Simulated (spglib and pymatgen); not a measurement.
```
Mo3WS8
1.0
    3.18274     0.00000     0.00000
   -1.59137     2.75633     0.00000
    0.00000     0.00000    34.75487
Mo W S
3 1 8
Direct
  0.00000   0.00000   0.09440
  0.33333   0.66667   0.28180
  0.33333   0.66667   0.65740
  0.00000   0.00000   0.46940
  0.00000   0.00000   0.32640
  0.00000   0.00000   0.70210
  0.33333   0.66667   0.04970
  0.33333   0.66667   0.42450
  0.33333   0.66667   0.13900
  0.33333   0.66667   0.51420
  0.00000   0.00000   0.23710
  0.00000   0.00000   0.61280
```

**Question.** What is the symmetry of this crystal? Give space group, standard cell and sites.

**Answer.** Trigonal, point group 3m, Pearson symbol hP12; the primitive cell holds 12 atoms. Sites, in one of the equivalent choices of origin:

Space group P3m1 (No. 156); a = 3.183 Å, b = 3.183 Å, c = 34.755 Å, α = 90.00°, β = 90.00°, γ = 120.00°

```tsv
atom	site	symmetry	x	y	z
Mo	1a	3m.	0.0000	0.0000	0.0944
Mo	1b	3m.	0.3333	0.6667	0.2818
Mo	1b	3m.	0.3333	0.6667	0.6574
W	1a	3m.	0.0000	0.0000	0.4694
S	1a	3m.	0.0000	0.0000	0.3264
S	1a	3m.	0.0000	0.0000	0.7021
S	1b	3m.	0.3333	0.6667	0.0497
S	1b	3m.	0.3333	0.6667	0.4245
S	1b	3m.	0.3333	0.6667	0.1390
S	1b	3m.	0.3333	0.6667	0.5142
S	1a	3m.	0.0000	0.0000	0.2371
S	1a	3m.	0.0000	0.0000	0.6128
```

Coordinates from mp-1027569 of the Materials Project (computed, not measured). By spglib and pymatgen, symprec 0.01 Å.
